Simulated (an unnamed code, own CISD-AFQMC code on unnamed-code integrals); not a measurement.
HClGe, SMILES `[Cl][GeH]` (lower singlet) (charge 0, multiplicity 1). This singlet lies 1.69 eV below the relaxed triplet at the level composite: frozen-core CCSD(T) with HF/cc-pVQZ and the correlation energy extrapolated as X^-3 from cc-pVTZ and cc-pVQZ, plus CCSDT(Q) minus CCSD(T) in cc-pVDZ // PBE0-D3(BJ)/def2-TZVP (unnamed code).

Cartesian coordinates (Å):
```xyz
3

Cl     1.5495    -0.3189     0.0000
Ge    -0.3158     0.8150     0.0000
H     -1.2337    -0.4961     0.0000
```
Charge 0, multiplicity 1.

Frozen-core energies in cc-pVDZ from the unnamed code at a geometry from PBE0-D3(BJ)/def2-TZVP; the HF reference has <S^2> = 0.00 (restricted, and unstable towards unrestricted orbitals) and the T1 diagnostic is 0.012.

```csv
level,energy (Ha),difference from CCSDT(Q) (mHa)
HF,-2535.43554,264.13
MP2,-2535.66249,37.19
CCSD,-2535.69174,7.93
CCSD(T),-2535.69850,1.17
CCSDT,-2535.69914,0.53
"phaseless AFQMC, CISD trial (own CISD-AFQMC code on the unnamed code integrals; ±0.35 mHa)",-2535.69964,0.04
CCSDT(Q),-2535.69967,0.00
```
